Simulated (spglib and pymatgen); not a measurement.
```
ZrCrAgS4
1.0
    7.04134    -1.81872     0.00000
    7.04134     1.81872     0.00000
   -2.52224     0.00000     5.56382
Zr Cr Ag S
1 1 1 4
Direct
  0.75426   0.75426   0.77334
  0.24533   0.24533   0.22936
  0.50277   0.50277   0.51806
  0.37011   0.37011   0.04116
  0.63439   0.63439   0.98496
  0.84976   0.84976   0.48783
  0.14336   0.14336   0.46529
```

Question: Give the reciprocal lattice vectors (with 2π) and the volume of the Brillouin zone.

Answer: rows in 1/Å:
```
 0.4462  -1.7274   0.2023
 0.4462   1.7274   0.2023
 0.0000   0.0000   1.1293
```

Zone volume 1.741 Å⁻³.

Question: Reduce the Γ-centred 12×12×8 Monkhorst–Pack mesh by symmetry and time reversal: how many points are left?

Answer: 320 of 1152.

Structure: Materials Project mp-1246416, relaxed with DFT. By spglib and pymatgen, symprec 0.01 Å.
